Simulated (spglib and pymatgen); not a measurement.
Space group Fm-3m (No. 225); a = b = c = 8.774 Å, α = β = γ = 90.00°

| atom | site | symmetry | x | y | z |
|---|---|---|---|---|---|
| Rb | 8c | -43m | 0.2500 | 0.2500 | 0.2500 |
| Mn | 4a | m-3m | 0.0000 | 0.0000 | 0.0000 |
| Ag | 4b | m-3m | 0.5000 | 0.5000 | 0.5000 |
| F | 24e | 4m.m | 0.0000 | 0.0000 | 0.2248 |

**Question.** List all atoms of the conventional cell.

**Answer.** 40 atoms, in fractional coordinates:

```tsv
atom	x	y	z
Rb	0.2500	0.2500	0.2500
Rb	0.2500	0.2500	0.7500
Rb	0.2500	0.7500	0.2500
Rb	0.2500	0.7500	0.7500
Rb	0.7500	0.2500	0.2500
Rb	0.7500	0.2500	0.7500
Rb	0.7500	0.7500	0.2500
Rb	0.7500	0.7500	0.7500
Mn	0.0000	0.0000	0.0000
Mn	0.0000	0.5000	0.5000
Mn	0.5000	0.0000	0.5000
Mn	0.5000	0.5000	0.0000
Ag	0.0000	0.0000	0.5000
Ag	0.0000	0.5000	0.0000
Ag	0.5000	0.0000	0.0000
Ag	0.5000	0.5000	0.5000
F	0.0000	0.0000	0.2248
F	0.0000	0.0000	0.7752
F	0.0000	0.2248	0.0000
F	0.0000	0.2752	0.5000
F	0.0000	0.5000	0.2752
F	0.0000	0.5000	0.7248
F	0.0000	0.7248	0.5000
F	0.0000	0.7752	0.0000
F	0.2248	0.0000	0.0000
F	0.2248	0.5000	0.5000
F	0.2752	0.0000	0.5000
F	0.2752	0.5000	0.0000
F	0.5000	0.0000	0.2752
F	0.5000	0.0000	0.7248
F	0.5000	0.2248	0.5000
F	0.5000	0.2752	0.0000
F	0.5000	0.5000	0.2248
F	0.5000	0.5000	0.7752
F	0.5000	0.7248	0.0000
F	0.5000	0.7752	0.5000
F	0.7248	0.0000	0.5000
F	0.7248	0.5000	0.0000
F	0.7752	0.0000	0.0000
F	0.7752	0.5000	0.5000
```

Structure: Materials Project mp-1110606, relaxed with DFT. (spglib and pymatgen; tolerance 0.01 Å.)
